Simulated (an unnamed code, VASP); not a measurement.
# Cross-check of ZnP between VASP and the unnamed code

One calculation is typed for both programs; each brings its own data sets and cutoff. How far apart do they land? The cell is invented: other elements were put on sites of a known structure type. It may not be a known or stable phase. The cell is taken from a series of VASP runs on this material, whose earlier steps may have relaxed, scaled or displaced it; both programs get it as it stands.

Calculated with the unnamed code; plane waves, with VASP 6.6.1 beside it; relaxation of cell and atoms at PBEsol with D3(BJ).

### Step 1. Starting point

The structure is cubic, space group Pm-3m (No. 221). Conventional cell: a = 3.065 Å, b = 3.065 Å, c = 3.065 Å, α = 90.00°, β = 90.00°, γ = 90.00°. Nearest to Zn lie 8 P at 2.65 Å. P has 8 Zn at 2.65 Å nearest. Farther neighbours are not listed.

### Step 2. The unnamed code: relaxation of cell and atoms, PBEsol with D3(BJ)

The unnamed code runs on its default PAW (the set named soft_2) files.

The relaxed volume is the usual yardstick between codes: its relative difference is about their pressure difference at one cell divided by the bulk modulus.

The input, input.yaml:

```yaml
crystal:
  lattice:
    - [3.0650369566, 0.0, 0.0]
    - [0.0, 3.0650369566, 0.0]
    - [0.0, 0.0, 3.0650369566]
  atoms:
    - { symbol: Zn, position: [0.0, 0.0, 0.0] }
    - { symbol: P, position: [0.5, 0.5, 0.5] }
hamiltonian:
  xc: pbesol
  pseudopotentials: { kind: paw }
  dispersion: d3bj
kpoints:
  mp_grid: { grid: [7, 7, 7] }
scf:
  occupations: { method: gaussian, width: 0.05 }
relax:
  f_tol: 0.01
  max_steps: 60
  cell: { stress_tol: 0.05 }
output:
  forces: true
  stress: true
  write_density: true
  write_potential: true
  elf: true
  volumetric_format: npy
```

Run with:

```console
$ dft run input.yaml --threads 4 --pin off --max-ram 9216MiB --backend cpu --events-out ev --progress --plain --runs-dir out
```

Numbers of over 12 decimals in the logs are rounded to 6 here.

Output:

```text
Engine: dft, aarch64-unknown-linux-gnu
Pseudopotentials: kind: paw
Pseudopotential: Zn, paw, valence charge 12, recommended cutoff 420 eV (normal), Zn.paw
Pseudopotential: P, paw, valence charge 5, recommended cutoff 420 eV (normal), P.paw
Functional definition: PBEsol
  exchange = pbesol_x
  correlation = pbesol_c
Crystal: 2 atoms, lattice volume = 28.794 Å³
Basis set: ecut = 420 eV, 587 PW (Γ), exchange–correlation on 48×48×48 points (8 copies of the dense FFT grid, shifted against one another)
Bands: 13, of which v1, the nominal top of the filled ones, is band 9 counted from 1 (8 counted from 0)
Symmetry: 48 space group operations
Space group: Pm-3m (ITA 221), of the structure as read, at distance tolerance 3.1e-5 Å
k-points: 20 of 343
Non-local potential: Zn, projectors of the file, l = 0: 2, l = 1: 2, l = 2: 3, l = 3: 1
Non-local potential: P, projectors of the file, l = 0: 2, l = 1: 2, l = 2: 2
PAW form: soft (Blöchl's): semilocal exchange-correlation on the pseudo side does not see the compensation charge
PAW frozen core: Zn, regenerated for the run's functional, and the local potential with it (the file was generated under x = pbe(κ = 0.804, μ = 0.219515), c = pbe(β = 0.066725))
PAW frozen core: P, regenerated for the run's functional, and the local potential with it (the file was generated under x = pbe(κ = 0.804, μ = 0.219515), c = pbe(β = 0.066725))
PAW one-centre angular grid: Zn, 590 points (default); XC on 64 Gauss nodes
PAW one-centre angular grid: P, 110 points (default); XC on 64 Gauss nodes
Initial density: superposition of atomic densities (neutral atoms: chi_scale 0, normalization atom), corrected by the library's trained network
Initial wavefunctions: pseudopotential atomic-orbital guess
Functional: x = pbesol(κ = 0.804, μ = 0.123457), c = pbesol(β = 0.046)
SCF iter   1: F=—  HF=-4020.986195 eV  |F-HF|=—  |Δ(HF+E_count)|=         —  Δρ=4.63e-3  dr2=7.50e-3  ethr=1.77e-3  ⟨swp⟩=6.0  Hψ=1545  notcnv=0
preconditioner: auto → none  [insulator: Δε(μ)=0.253 eV  Ē_g=12.228 eV  σ=0.050 eV  W_gap=0.71  n_scr=6 (ndim 8)  ℏωp=28.5 eV  f_vac=0.000  D(μ)=0.68/eV (n_scr^D=6)  ε∞_Penn≈6.4]
SCF iter   2: F=—  HF=-4020.983714 eV  |F-HF|=—  |Δ(HF+E_count)|=   2.48e-3  Δρ=1.60e-3  dr2=3.74e-4  ethr=4.41e-5  ⟨swp⟩=2.6  Hψ=607  notcnv=0  defer=5
SCF iter   3: F=—  HF=-4020.983744 eV  |F-HF|=—  |Δ(HF+E_count)|=   2.94e-5  Δρ=3.38e-4  dr2=2.17e-5  ethr=2.20e-6  ⟨swp⟩=2.0  Hψ=344  notcnv=0  defer=5
SCF iter   4: F=—  HF=-4020.983774 eV  |F-HF|=—  |Δ(HF+E_count)|=   3.02e-5  Δρ=6.30e-4  dr2=6.44e-5  ethr=1.28e-7  ⟨swp⟩=2.0  Hψ=412  notcnv=0  defer=5
iter 5 did not close the SCF: its close was put off for the readings that it lacked (scf_convergence_deferred on its scf_iter line)
SCF iter   5: F=-4020.983751 eV  HF=-4020.983751 eV  |F-HF|=4.46e-8  |Δ(HF+E_count)|=   2.27e-5  Δρ=1.64e-5  dr2=6.18e-8  ethr=1.28e-7  ⟨swp⟩=2.0  Hψ=402  notcnv=0  defer=5
SCF iter   6: F=-4020.983751 eV  HF=-4020.983751 eV  |F-HF|=1.60e-9  |Δ(HF+E_count)|=   2.70e-8  Δρ=2.64e-6  dr2=2.42e-9  ethr=3.64e-10  ⟨swp⟩=5.1  Hψ=1413  notcnv=0
SCF 1 converged in 6 iterations: F = -4020.983751 eV  dr2 = 2.42e-9
  greatest PAW one-centre occupation: 0.983 electrons in one spin orbital (limit 2), on the Zn atom at site 0 (counted from 0), in its partial waves of l = 2
relax step   1: F+E_penalty+E_count = -4020.98375131 eV  Δ(F+E_penalty+E_count) = +0.000e0 eV  max|allowed force component| = 6.738e-31 eV/Å  Δτ_max = 0.0000 Å  P = -0.382 GPa  Ω = 28.794 Å³  (6 SCF iters, dr2 threshold 1.00e-7 eV, accepted)
[...]
relax step   2: F+E_penalty+E_count = -4020.98391937 eV  Δ(F+E_penalty+E_count) = -1.681e-4 eV  max|allowed force component| = 4.930e-31 eV/Å  Δτ_max = 0.0000 Å  P = -0.038 GPa  Ω = 28.705 Å³  energy of the carried Pulay correction = +5.134e-5 eV  (3 SCF iters, dr2 threshold 2.00e-7 eV, accepted)
[...]
relax step   3: F+E_penalty+E_count = -4020.98386724 eV  Δ(F+E_penalty+E_count) = +5.213e-5 eV  max|allowed force component| = 4.520e-31 eV/Å  Δτ_max = 0.0000 Å  P = -0.037 GPa  Ω = 28.705 Å³  stress off target by 3.68e-2 GPa  SCF on the basis re-selected at this cell (its energy is not comparable with the rows above)  (6 SCF iters)
basis re-selected at this cell: Δ(F+E_penalty+E_count) = +5.213e-5 eV, ΔP = +0.001 GPa vs the last step (what re-selecting the basis moved, of the pressure what is left beyond the Pulay correction that the steps carried, after the strain that the cell walked since its last selection, with what the two solves' SCF thresholds leave and, on support functions, any second-order correction that the steps lacked; it is no m [...]
SCF converged after 6 iterations
Free energy (F): -4020.983867 eV
Harris-Foulkes:  -4020.983867 eV  (|F-HF|=1.36e-12)
Internal energy: -4020.983018 eV  (E = F + TS)
E sigma→0 (E₀):  -4020.983443 eV
Entropy (-TS):   -0.000849 eV (-0.425 meV/atom)
Fermi energy:    11.457092 eV
--- Per-component energies (eV) ---
  E_band       = 80.047572
  E_kinetic    = 201.871572
  E_local      = -1698.221906  (includes V_loc(G=0)·N_el)
  E_nonlocal   = 648.318154
  E_hartree    = 721.861358
  E_xc         = -197.425467
  E_vxc        = -114.200367  (∫ρ·V_xc dr)
  E_paw        = -2343.639055  (= ΣΔE_a)
  E_vpaw       = -401.442253  (= ΣTr[D̂ρ^β])
  E_aug_tail   = -0.000339  (compensation charges beyond the density's cutoff)
  E_ewald      = -1353.813263
  E_disp       = -0.777523  (pairwise vdW)
  E_core_change = 0.843451  (= ΣΔE_core)
  E_smearing   = -0.000849  (= −TS)
  E_closure    = 0.000000  (closes the sum)
  Σ components = -4020.983867   (vs F -4020.983867, Δ=0.00e0)
--- Forces (eV/Å), atoms counted from 1 ---
  atom   1  Zn    -0.00000000     0.00000000    -0.00000000
  atom   2  P     -0.00000000     0.00000000     0.00000000
  max |Σ_I F_I| component: 9.37e-31 eV/Å
--- Stress (GPa, compression-positive) ---
       -0.036807       0.000000       0.000000
        0.000000      -0.036807       0.000000
        0.000000       0.000000      -0.036807
  P = ⅓ Tr σ = -0.0368 GPa (-0.368 kbar)
--- Band table (eV; the first three rows and the last of 20) ---
  k-point 0: bands = [... 5 lower, 4.2029, 11.1208, 11.1208, 11.1208, 13.4640, 16.5106, 16.5106, 25.6722]
  k-point 1: bands = [... 5 lower, 4.2085, 8.8723, 11.4377, 11.4377, 14.4245, 16.6906, 18.4520, 23.1037]
  k-point 2: bands = [... 5 lower, 4.2209, 6.1721, 12.2872, 12.2872, 15.3518, 17.1828, 20.3113, 20.3113]
  k-point 19: bands = [... 5 lower, 4.4418, 8.1972, 9.0301, 9.0301, 11.9508, 12.2748, 12.2748, 15.4260]
--- Relaxed structure (2 steps of the walk, 2 accepted, 1 SCFs on fresh bases) ---
  F+E_penalty+E_count = -4020.98386724 eV   max|allowed force component| = 4.520e-31 eV/Å   (the final SCF, on the basis selected at the relaxed cell)
  cell:  # Å, volume = 28.7051 Å³
    - [3.061866, 0, 0]
    - [0, 3.061866, 0.0]
    - [0, 0.0, 3.061866]
  atoms:
    - { symbol: Zn, position: [0, 0, 0] }
    - { symbol: P, position: [0.5, 0.5, 0.5] }
```

Wall time 1.1 s (4 threads of Arm Neoverse V2, shared host); peak memory 0.3 GiB; 2.4 s of CPU time.

### Step 3. VASP: relaxation of cell and atoms, PBEsol with D3(BJ)

The same cell, functional, mesh and smearing now go to VASP, with its own data sets and cutoff.

Lines of VASP's logs that name or quote its potential files are left out.

The input, INCAR:

```
SYSTEM = ZnP
PREC = Accurate
ENCUT = 400
EDIFF = 1E-06
NELM = 100
ISMEAR = 0
SIGMA = 0.05
LREAL = .FALSE.
ALGO = Normal
GGA = PS
IVDW = 12
LORBIT = 11
LWAVE = .FALSE.
LCHARG = .FALSE.
IBRION = 2
NSW = 60
ISIF = 3
EDIFFG = -0.01
```

The input, POSCAR:

```
ZnP
1.0
    3.0650369566      0.0000000000      0.0000000000
    0.0000000000      3.0650369566      0.0000000000
    0.0000000000      0.0000000000      3.0650369566
Zn P
1 1
Direct
    0.0000000000      0.0000000000      0.0000000000
    0.5000000000      0.5000000000      0.5000000000
```

The input, KPOINTS:

```
Automatic mesh
0
Gamma
7 7 7
0 0 0
```

Potentials, in the order of the species: Zn and P (PBE family, release 64).

Run with:

```console
$ mpirun -np 1 vasp_std
```

Output:

```text
[banner, memory and clock lines left out]
running    1 mpi-ranks, on    1 nodes
 distrk:  each k-point on    1 cores,    1 groups
 distr:  one band on    1 cores,    1 groups

 POSCAR found type information on POSCAR ZnP
 POSCAR found :  2 types and       2 ions
|                                                                             |
|               ----> ADVICE to this user running VASP <----                  |
|                                                                             |
|     You enforced a specific xc type in the INCAR file but a different       |
|     [... a line on the potential file left out ...]
|     I HOPE YOU KNOW WHAT YOU ARE DOING!                                     |
|                                                                             |

 LDA part: xc-table for (Slater+PW92), standard interpolation
 POSCAR, INCAR and KPOINTS ok, starting setup
 FFT: planning ... GRIDC
 FFT: planning ... GRID_SOFT
 FFT: planning ... GRID
 WAVECAR not read
 entering main loop
       N       E                     dE             d eps       ncg     rms          rms(c)
DAV:   1     0.563108657048E+02    0.56311E+02   -0.73792E+03   480   0.149E+03
DAV:   2    -0.428450160212E+01   -0.60595E+02   -0.58175E+02   492   0.238E+02
DAV:   3    -0.685530886867E+01   -0.25708E+01   -0.25369E+01   564   0.516E+01
DAV:   4    -0.688018640273E+01   -0.24878E-01   -0.24855E-01   548   0.491E+00
DAV:   5    -0.688045137014E+01   -0.26497E-03   -0.26495E-03   580   0.548E-01    0.585E+00
DAV:   6    -0.661883740392E+01    0.26161E+00   -0.11511E+00   568   0.397E+01    0.453E+00
DAV:   7    -0.660208548329E+01    0.16752E-01   -0.17670E-01   564   0.832E+00    0.222E+00
DAV:   8    -0.659624144196E+01    0.58440E-02   -0.95918E-03   556   0.127E+00    0.300E-01
DAV:   9    -0.659591116164E+01    0.33028E-03   -0.10680E-03   700   0.886E-01    0.556E-02
DAV:  10    -0.659589533138E+01    0.15830E-04   -0.26463E-04   524   0.163E-01    0.144E-02
DAV:  11    -0.659589443676E+01    0.89462E-06   -0.23649E-05   600   0.112E-01    0.775E-03
DAV:  12    -0.659589416649E+01    0.27026E-06   -0.17356E-06   340   0.386E-02
   1 F= -.73707293E+01 E0= -.73703048E+01  d E =-.737073E+01
 curvature:   0.00 expect dE= 0.000E+00 dE for cont linesearch  0.000E+00
 trial: gam= 0.00000 g(F)=  0.000E+00 g(S)=  0.498E-03 ort = 0.000E+00 (trialstep = 0.100E+01)
 search vector abs. value=  0.498E-03
 bond charge predicted
       N       E                     dE             d eps       ncg     rms          rms(c)
DAV:   1    -0.659766517876E+01   -0.17707E-02   -0.78821E-02   588   0.729E+00    0.584E-01
DAV:   2    -0.659197585504E+01    0.56893E-02   -0.22859E-02   560   0.529E+00    0.220E-01
DAV:   3    -0.659132606719E+01    0.64979E-03   -0.69280E-04   584   0.616E-01    0.112E-01
DAV:   4    -0.659110200239E+01    0.22406E-03   -0.24502E-04   532   0.214E-01    0.203E-02
DAV:   5    -0.659109461518E+01    0.73872E-05   -0.25320E-05   696   0.805E-02    0.997E-03
DAV:   6    -0.659109327580E+01    0.13394E-05   -0.40013E-06   460   0.248E-02    0.177E-03
DAV:   7    -0.659109317761E+01    0.98196E-07   -0.13319E-07   256   0.421E-03
   2 F= -.73707403E+01 E0= -.73703158E+01  d E =-.110188E-04
 trial-energy change:   -0.000011  1 .order   -0.000064   -0.000498    0.000370
 step:   0.4821(harm=  0.5741)  dis= 0.00000  next Energy=    -7.370843 (dE=-0.114E-03)
 bond charge predicted
       N       E                     dE             d eps       ncg     rms          rms(c)
DAV:   1    -0.659542635639E+01   -0.43331E-02   -0.21240E-02   580   0.381E+00    0.300E-01
DAV:   2    -0.659391233744E+01    0.15140E-02   -0.58678E-03   560   0.264E+00    0.114E-01
DAV:   3    -0.659373912323E+01    0.17321E-03   -0.16430E-04   568   0.271E-01    0.580E-02
DAV:   4    -0.659367846369E+01    0.60660E-04   -0.59788E-05   548   0.109E-01    0.104E-02
DAV:   5    -0.659367623314E+01    0.22306E-05   -0.66504E-06   664   0.378E-02    0.485E-03
DAV:   6    -0.659367582581E+01    0.40732E-06   -0.79392E-07   272   0.115E-02
   3 F= -.73708261E+01 E0= -.73704016E+01  d E =-.967976E-04
 curvature:  -0.27 expect dE=-0.780E-07 dE for cont linesearch -0.780E-07
 trial: gam=-0.02334 g(F)=  0.153E-65 g(S)=  0.285E-06 ort = 0.119E-04 (trialstep = 0.896E+00)
 search vector abs. value=  0.263E-09
 reached required accuracy - stopping structural energy minimisation
```

OUTCAR, selected parts (step 3):

```text
ion  position               nearest neighbor table
   1  0.000  0.000  0.000-   2 2.65   2 2.65   2 2.65   2 2.65   2 2.65   2 2.65   2 2.65   2 2.65

  LATTYP: Found a simple cubic cell.
 ALAT       =     3.0650369566

 Subroutine GETGRP returns: Found 48 space group operations
 (whereof 48 operations were pure point group operations)

The static configuration has the point symmetry O_h .

 Found     20 irreducible k-points:

   k-points           NKPTS =     20   k-points in BZ     NKDIM =     20   number of bands    NBANDS=     12

   dimension x,y,z NGX =    20 NGY =   20 NGZ =   20
   dimension x,y,z NGXF=    40 NGYF=   40 NGZF=   40

   ENCUT  =  400.0 eV  29.40 Ry    5.42 a.u.   5.00  5.00  5.00*2*pi/ulx,y,z

   NELECT =      17.0000    total number of electrons

 k-points in reciprocal lattice and weights: Automatic mesh
   0.00000000  0.00000000  0.00000000       0.003
   0.14285714  0.00000000  0.00000000       0.017
   0.28571429  0.00000000  0.00000000       0.017
   0.42857143  0.00000000  0.00000000       0.017
   0.14285714  0.14285714  0.00000000       0.035
   0.28571429  0.14285714  0.00000000       0.070
   0.42857143  0.14285714  0.00000000       0.070
   0.28571429  0.28571429  0.00000000       0.035
   0.42857143  0.28571429  0.00000000       0.070
[...]
0.42857143  0.42857143  0.28571429       0.070
   0.42857143  0.42857143  0.42857143       0.023

 Edisp (eV)   -0.77965

 average (electrostatic) potential at core
       1 -33.0310       2 -82.5276

 E-fermi :   6.5701

 k-point     1 :       0.0000    0.0000    0.0000
  band No.  band energies     occupation
    ...
      5      -0.6921      2.00000
      6      -0.6921      2.00000
      7       6.2347      2.00000
      8       6.2347      2.00000
      9       6.2347      2.00000
     10       8.5685      0.00000
     11      11.6572      0.00000
     12      11.6572      0.00000

 k-point     2 :       0.1429    0.0000    0.0000
  band No.  band energies     occupation
    ...
      5      -0.7501      2.00000
      6      -0.6866      2.00000
      7       3.9811      2.00000
      8       6.5507      1.41667
      9       6.5507      1.41667
     10       9.5317      0.00000
     11      11.8427      0.00000
     12      13.6119      0.00000

 k-point     3 :       0.2857    0.0000    0.0000
  band No.  band energies     occupation
    ...
      3      -1.1617      2.00000
      4      -0.8725      2.00000
      5      -0.8725      2.00000
      6      -0.6740      2.00000
      7       1.2773      2.00000
      8       7.3981      0.00000
      9       7.3981      0.00000
     10      10.4634      0.00000
     11      12.3541      0.00000
     12      15.4814      0.00000

 Edisp (eV)   -0.77715

  Total      -0.00198    -0.00198    -0.00198    -0.00000    -0.00000    -0.00000
  in kB      -0.11074    -0.11074    -0.11074    -0.00000    -0.00000    -0.00000
  external pressure =       -0.11 kB  Pullay stress =        0.00 kB

  energy-cutoff  :      400.00
  volume of cell :       28.71
      direct lattice vectors                 reciprocal lattice vectors
     3.062079411 -0.000000000  0.000000000     0.326575463  0.000000000  0.000000000
    -0.000000000  3.062079411 -0.000000000     0.000000000  0.326575463  0.000000000
    -0.000000000 -0.000000000  3.062079411    -0.000000000  0.000000000  0.326575463

 POSITION                                       TOTAL-FORCE (eV/Angst)
 -----------------------------------------------------------------------------------
      0.00000      0.00000      0.00000         0.000000     -0.000000      0.000000
      1.53104      1.53104      1.53104        -0.000000      0.000000     -0.000000
 -----------------------------------------------------------------------------------
    total drift:                                0.000000      0.000000      0.000000

  FREE ENERGIE OF THE ION-ELECTRON SYSTEM (eV)
  ---------------------------------------------------
  free  energy   TOTEN  =        -7.3708261184 eV

  energy  without entropy=       -7.3699770403  energy(sigma->0) =       -7.37040158

 reached required accuracy - stopping structural energy minimisation

 total charge
# of ion       s       p       d       tot
------------------------------------------
    1        0.580   0.427   9.774  10.781
    2        1.143   1.251   0.000   2.393
--------------------------------------------------
tot          1.722   1.677   9.774  13.174

[... 3 further parts left out ...]
```

### Step 4. Differences

Known differences besides the potentials themselves: both relaxations stop at a tolerance, which leaves soft axes loose, and VASP keeps its plane-wave basis; the cutoff is 420 eV in the unnamed code and 400 eV in VASP; the unnamed code makes its cores anew for this functional, VASP keeps those of its PBE data sets; VASP leaves aspherical gradient terms in its spheres out (LASPH is not set), the unnamed code keeps them; the unnamed code adds a Pulay correction to the stress that steers its cell, VASP none. Total energies have different zeros and are not compared.

Both answers:

```tsv
quantity	unnamed code	VASP	difference
volume (Å³)	28.71	28.71	-0.02 %
edge a after relaxation, in the typed setting (Å)	3.062	3.062	-0.01 %
```

The walks stopped with -0.04 GPa left in the unnamed code and -0.01 GPa in VASP; each walk ends within a tolerance, so the volume difference is uncertain by about these residues over the bulk modulus, most in soft cells.

### Step 5. Outcome

| Property | Result |
| --- | --- |
| difference in volume (relaxation of cell and atoms, PBEsol with D3(BJ)) | -0.021 % |

**Reading.** The difference in volume is -0.021 % (relaxation of cell and atoms, PBEsol with D3(BJ)), within the 1.2 % picked in this series as the mark of a large difference, as far as the stopping tolerances let one tell. Such differences can come from data sets, numerical settings and the points named under the comparisons, not from the functional's error against experiment.

[Lines on the potential files, build, host, timing and source positions are cut from VASP's logs without a mark.]

[Logs are printed without paths, hosts, clocks, repeated set-up lines and the standing remarks that a program may print on its own settings, such as how far it seeks lower states.]

[Hosts, paths, dates, database ids (printed as entryN), source tags and the programs' standing remarks are cut or masked in the printed files.]
